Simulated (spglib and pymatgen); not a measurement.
A powder of TbMgAg is hexagonal.

Simulated powder pattern, Cu Kα1, λ = 1.54056 Å (kinematic, ideal powder, no thermal factors, no anomalous dispersion; the 18 strongest lines at most, above 1 %, up to 2θ = 90°):

```csv
2θ (°),I/Imax (%)
13.28,11
21.58,14
23.11,34
26.74,25
31.82,82
34.62,100
35.63,24
40.60,29
42.04,24
43.98,22
47.23,11
49.28,21
54.39,25
57.83,11
61.39,16
65.05,23
68.17,15
74.85,13
```

Task: Assign Miller indices and find the cell.

Result: Centring P, a = 7.6920 Å, b = 7.6920 Å, c = 4.1141 Å, α = 90.00°, β = 90.00°, γ = 120.00°. Lines: 13.28° (1 0 -1 0), 21.58° (0001), 23.11° (1 1 -2 0), 26.74° (2 0 -2 0), 31.82° (1 1 -2 1), 34.62° (2 0 -2 1), 35.63° (2 1 -3 0), 40.60° (3 0 -3 0), 42.04° (2 1 -3 1), 43.98° (0002), 47.23° (2 2 -4 0), 49.28° (3 1 -4 0), 54.39° (3 1 -4 1), 57.83° (2 1 -3 2), 61.39° (3 0 -3 2), 65.05° (3 2 -5 1), 68.17° (3 1 -4 2), 74.85° (5 0 -5 1). The structure behind the pattern has space group P-62m (No. 189); the lines alone need not fix it.

Coordinates from mp-1205829 of the Materials Project (computed, not measured). By spglib and pymatgen, symprec 0.01 Å.
